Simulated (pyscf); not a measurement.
9 silicon, germanium or tin steps of one kind (hydrogen abstraction, radical): barrier in eV, from the separated reactants or the lowest minimum found. PySCF, gas phase, ωB97X-D3(BJ)/def2-SVP geometries. Functionals in def2-TZVP; the last column is ωB97M-D3(BJ)/def2-TZVP. Rows were drawn at random from the steps of this kind and element class whose saddle was verified and whose references are stable.

| step | PBE | PBE0-D3(BJ) | r²SCAN | ωB97M-D3(BJ) |
|---|---|---|---|---|
| H₃Si–SiH₃ + H• → •H₂Si–SiH₃ + H₂ | -0.01 | 0.06 | -0.06 | 0.18 |
| Cl–GeH(Cl)–Cl + H• -> Cl–Ge•(Cl)–Cl + H₂ | -0.06 | 0.00 | -0.11 | 0.11 |
| H₂N–SiH₃ + H• → H₂N–SiH₂• + H₂ | -0.04 | 0.04 | -0.08 | 0.17 |
| GeH₄ + CH₃• → GeH₃• + CH₄ | 0.00 | 0.09 | 0.13 | 0.22 |
| F–SiH₃ + H• → F–SiH₂• + H₂ | 0.02 | 0.11 | -0.01 | 0.25 |
| SnH₄ + CH₃• → SnH₃• + CH₄ | -0.05 | 0.02 | 0.06 | 0.13 |
| HO–GeH₃ + H• -> HO–GeH₂• + H₂ | -0.05 | 0.02 | -0.10 | 0.13 |
| H₃Ge–I + H• → •H₂Ge–I + H₂ | -0.04 | 0.02 | -0.10 | 0.12 |
| H₃C–SiH₃ + H• -> H₃C–SiH₂• + H₂ | 0.00 | 0.07 | -0.04 | 0.20 |

Differences from the last column (eV): PBE: mean -0.20, median -0.19, mean size 0.20, lower in 9 of 9; PBE0-D3(BJ): mean -0.12, median -0.12, mean size 0.12, lower in 9 of 9; r²SCAN: mean -0.20, median -0.23, mean size 0.20, lower in 9 of 9. PBE is closest for row 8 (0.16 eV apart) and farthest for row 5 (0.23 eV). PBE, r²SCAN and M06-2X carry no added dispersion term. The last column is a level with limits of its own. Each barrier is that of the saddle found. Elements up to Kr have no core potential and no relativistic terms here. Elements past Kr carry the def2 core potentials, without spin-orbit coupling.
